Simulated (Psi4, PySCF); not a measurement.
Intermolecular potential of F2 ··· Br- (SMILES FF and [Br-]) (charge -1). Monomers: optimised at B3LYP-D3(BJ) (def2-TZVP), held rigid. Orientation: lowest of the rigid-body minima from ten starts at GFN2-xTB. R is the distance of the centres of mass, along which the second monomer moves. The table gives interaction energies.

```json
[
 {"R / Å": "5.02", "A": "-5.13", "B": "-22.11", "C": "-2.00"},
 {"R / Å": "5.14", "A": "-5.13", "B": "-22.32", "C": "-1.80"},
 {"R / Å": "5.30", "A": "-5.20", "B": "-22.69", "C": "-1.57"},
 {"R / Å": "5.55", "A": "-5.46", "B": "-23.41", "C": "-1.27"},
 {"R / Å": "5.67", "A": "-5.62", "B": "-23.80", "C": "-1.15"},
 {"R / Å": "6.01", "A": "-6.18", "B": "-24.99", "C": "-0.88"},
 {"R / Å": "6.27", "A": "-6.65", "B": "-25.92", "C": "-0.72"},
 {"R / Å": "6.51", "A": "-0.23", "B": "-26.77", "C": "-0.61"},
 {"R / Å": "6.98", "A": "-0.17", "B": "-28.34", "C": "-0.44"},
 {"R / Å": "7.67", "A": "-0.12", "B": "-0.09", "C": "-0.29"},
 {"R / Å": "8.67", "A": "-0.08", "B": "2702.50", "C": "-0.17"},
 {"R / Å": "10.09", "A": "3117.25", "B": "2749.43", "C": "-0.09"}
]
```

Energies in kJ/mol.

Task: Which curve belongs to which method? The methods are restricted B3LYP/6-31G*, spherical d, no counterpoise correction in PySCF; restricted B3LYP/LANL2DZ, with its core potentials past Ne, no counterpoise correction in PySCF 2.14.0; Psi4 with wB97M-V/def2-TZVPD, counterpoise-corrected.

Result: A is RKS-B3LYP/6-31G*; B is RKS-B3LYP/LANL2DZ; C is wB97M-V/def2-TZVPD.
